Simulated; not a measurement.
Geometry (Å), basis 6-31G*:
```xyz
4

F      1.52215    -0.02449     0.02667
Si     0.00000     0.00000     0.00000
F     -0.73995     1.33066    -0.00836
F     -0.78220    -1.30617    -0.01831
```

Output of a run of the program:

```
WARN dft: RAYON_NUM_THREADS=1 ignored (pool sized by the plan → 1); use --threads N
Functional definition: PBE0
integrals: 0.01 GiB planned
597 factors; their error is unknown
mean field: 0.16 GiB planned
mean field evaluation 1: about -16000.3136 eV, gradient 8.4e1 eV
mean field evaluation 2: about -15985.2415 eV, gradient 1.3e2 eV
mean field evaluation 4: about -16010.7164 eV, gradient 8.3e-1 eV
mean field evaluation 8: about -16010.7486 eV, gradient 7.8e-2 eV
mean field -16010.74860167 eV, -588.3841586363 hartree, gradient 2.5e-5 eV, S^2 0.000000; 0 other end points of the search recorded, 0 dependent functions left out
reference -16010.74862545 eV, -588.3841595101 hartree; 20, 20 occupied and 44, 44 virtual orbitals, 597 factors
Total energy: -16010.74862545 eV, -588.3841595101 hartree
```

### Question
Write an input that produces this run.

### Answer
Several could match; the one computed here: 
Input for the program:
```yaml
crystal:
  periodic: [false, false, false]
  atoms:
    - {symbol: F, position_ang: [1.52215281, -0.02449207, 0.02666782]}
    - {symbol: Si, position_ang: [0.00000000, 0.00000000, 0.00000000]}
    - {symbol: F, position_ang: [-0.73994970, 1.33066329, -0.00835788]}
    - {symbol: F, position_ang: [-0.78220311, -1.30617122, -0.01830993]}
basis:
  gaussian:
    orbitals: 6-31G*
hamiltonian:
  xc: {name: PBE0}
total_charge: 1
```
